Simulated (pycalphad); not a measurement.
All values are pycalphad results on the COST 507 light-alloy database (1999) (1 atm), not direct measurements. The data set is of 1999 and partly superseded. Diffusion is slow at the low end, where real alloys seldom reach equilibrium.

## Al-2.196Ti (wt.%): equilibrium cooling sequence

| T (K) | phases above | phases below |
|---|---|---|
| 1240.2 | liquid | AL3M_D022 + liquid |
| 938.0 | AL3M_D022 + liquid | AL3M_D022 + fcc |

Changes were sought between steps of 50 K, so a narrower field can be missed.

Database names, with the compositions (at.%) that they take in these runs: AL3M_D022: Al 75 Ti 25.
